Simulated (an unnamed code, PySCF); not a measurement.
Pulling on the Al1–F2 bond in AlF (multiplicity 1 held). Energies count from the point at 1.672 Å.


Restricted levels (R-, RO-) in cc, def2 and unpolarised 6-31G sets keep to the state of the molecule at rest. Unrestricted levels (U-) break spin symmetry where that is lower. Left out are points that failed, MP2 points that dive below the minimum, coupled-cluster points behind a jump of the amplitudes or a sharp parting from full CI or MRCI, small-basis points behind a change of solution, and semi-empirical points at long bonds. Levels need not reach the same state.

Frozen-core correlation. Rows in 3-21G carry no dispersion term and start afresh at each structure.

Run with the unnamed code; PySCF for 3-21G rows.

Energies in eV.

| R (Å) | R-HF/3-21G | R-HF/cc-pV(T+d)Z | U-B3LYP/cc-pV(T+d)Z | R-MP2/cc-pV(T+d)Z | R-CCSD(T)/cc-pV(T+d)Z |
|---|---|---|---|---|---|
| 1.337 | 3.15 | 2.53 | 2.76 | 2.82 | 2.78 |
| 1.504 | 0.52 | 0.34 | 0.47 | 0.47 | 0.46 |
| 1.672 | 0.00 | 0.00 | 0.00 | 0.00 | 0.00 |
| 1.839 | 0.38 | 0.37 | 0.26 | 0.28 | 0.29 |
| 2.006 | 1.11 | 0.99 | 0.80 | 0.84 | 0.86 |
| 2.257 | 2.36 | 2.02 | 1.72 | 1.83 | 1.86 |
| 2.507 | 3.50 | 2.96 | 2.60 | 2.79 | 2.81 |
| 2.925 | 4.92 | 4.22 | 3.81 | 4.14 | 4.13 |
| 3.343 | 5.94 | 5.16 | 4.70 | 5.17 | 5.11 |
| 3.845 | 6.93 | 5.99 | 5.32 | 6.09 | 5.95 |
| 4.513 | 7.92 | 6.78 | 5.74 | 6.99 | 6.29 |
| 5.349 | 8.67 | 7.43 | 5.99 | 7.74 | left out |
| 6.686 | left out | 8.03 | 6.16 | 8.40 | left out |

Doubts at one or more of the structures used: a restricted determinant that unrestricted orbitals would lower (R-HF/3-21G, R-HF/cc-pV(T+d)Z, R-MP2/cc-pV(T+d)Z, R-CCSD(T)/cc-pV(T+d)Z); a spin-contaminated determinant (U-B3LYP/cc-pV(T+d)Z); T1 above 0.05 (R-CCSD(T)/cc-pV(T+d)Z).
